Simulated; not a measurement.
Some atoms of an NVE trajectory of InP (zinc blende), cell In32P32, started from the crystal, above the temperature where the real material decomposes or loses its volatile element at ambient pressure [in the run: it stayed crystalline; mean temperature 957 K (target 1000 K); density 4.56 g/cm³, volume +5 % from the start crystal's; mean pressure -0.7 GPa against a target of 0]; time step 2.0 fs, velocity Verlet. The numbers are results of r2SCAN (plane waves, PAW), not measurements. On the run's last frame a denser k-mesh moved the forces by 0.026 eV/Å rms, the static pressure by -0.14 GPa and the free energy by -54 meV/atom, which is about how far such values are converged.

```csv
atom,mass (u),x y z (Å),v (Å/fs),F (eV/Å)
P3,30.974,4.32490 1.44901 1.31951,-0.003868 0.001124 0.001360,1.1082 0.6218 0.2576
In6,114.818,0.06161 3.09380 3.40232,-0.003048 0.000311 0.001517,0.0167 0.2419 -0.7901
In7,114.818,3.12454 -0.02273 2.94321,-0.001960 -0.001688 0.000155,-0.5507 0.1602 0.7617
P9,30.974,1.62253 1.88022 10.47416,0.011947 0.004089 0.008062,-0.5009 -0.9486 0.9034
P28,30.974,4.83942 10.62569 10.36187,0.009571 0.006891 0.006433,-0.1104 1.3232 -0.4022
In46,114.818,6.00236 3.31569 9.33758,0.002982 0.002799 -0.003446,0.9466 -0.0422 -0.5952
```

### Question
Give their positions one step later.

### Answer
x' = x + vΔt + FΔt²/(2m), with 1 eV/(Å·u) = 0.0096485 Å/fs².
```json
[
 {"atom": "P3", "x' y' z' (Å)": "4.31785 1.45164 1.32239"},
 {"atom": "In6", "x' y' z' (Å)": "0.05552 3.09447 3.40522"},
 {"atom": "In7", "x' y' z' (Å)": "3.12053 -0.02608 2.94365"},
 {"atom": "P9", "x' y' z' (Å)": "1.64611 1.88781 10.49084"},
 {"atom": "P28", "x' y' z' (Å)": "4.85850 10.64030 10.37449"},
 {"atom": "In46", "x' y' z' (Å)": "6.00849 3.32128 9.33059"}
]
```
